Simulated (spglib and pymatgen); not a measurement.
Simulated powder pattern, Cu Kα, λ = 1.54184 Å (kinematic, ideal powder, no thermal factors, no anomalous dispersion; the 14 strongest lines at most, above 1 %, up to 2θ = 90°):

```csv
2θ (°),I/Imax (%)
26.28,43
27.59,35
29.12,20
31.22,14
32.69,100
32.93,69
33.37,16
34.14,87
34.56,40
35.95,45
36.28,25
42.93,14
50.65,37
59.56,14
```

Q: Which structure gives this pattern?
A. P2Ru, Pnnm (No. 58), a = 5.1101 Å, b = 5.9002 Å, c = 2.8975 Å, α = β = γ = 90.00°
B. CaP3, P-1 (No. 2), a = 5.5923 Å, b = 5.6653 Å, c = 5.6828 Å, α = 69.69°, β = 79.75°, γ = 75.03°
C. CaP, P-62m (No. 189), a = b = 7.6536 Å, c = 5.7215 Å, α = β = 90.00°, γ = 120.00°
D. AlP, F-43m (No. 216), a = b = c = 5.4730 Å, α = β = γ = 90.00°

A: B, CaP3, P-1 (No. 2), a = 5.5923 Å, b = 5.6653 Å, c = 5.6828 Å, α = 69.69°, β = 79.75°, γ = 75.03°

Other candidates: AlP, DFT-relaxed, Materials Project mp-1550; P2Ru, DFT-relaxed, Materials Project mp-1413; CaP, DFT-relaxed, Materials Project mp-1345.

Structure: Materials Project mp-9122, relaxed with DFT. Worked out with spglib and pymatgen to 0.01 Å.
